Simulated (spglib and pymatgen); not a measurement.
Space group P2₁/c (No. 14); a = 6.3219 Å, b = 6.4218 Å, c = 8.6578 Å, α = γ = 90.00°, β = 95.23°

| atom | site | symmetry | x | y | z |
|---|---|---|---|---|---|
| Al | 2d | -1 | 0.5000 | 0.0000 | 0.5000 |
| Al | 4e | 1 | 0.2879 | 0.3946 | 0.4612 |
| Al | 4e | 1 | 0.0974 | 0.0232 | 0.2300 |
| Al | 4e | 1 | 0.1113 | 0.6956 | 0.0037 |
| Al | 4e | 1 | 0.5977 | 0.2134 | 0.2271 |
| Rh | 4e | 1 | 0.2362 | 0.3772 | 0.1690 |

**Question.** How many optical modes are there at Γ, of which symmetry, and which show in IR and Raman spectra?

**Answer.** Point group 2/m, 22 atoms in the primitive cell, 66 modes. Γ = 15Ag + 15Bg + 18Au + 18Bu. Acoustic: Au + 2Bu. IR active: 17Au + 16Bu. Raman active: 15Ag + 15Bg. Silent: none. (Labels as in phonopy's character tables, standard setting.)

Structure: Materials Project mp-1645, relaxed with DFT. Worked out with spglib and pymatgen to 0.01 Å.
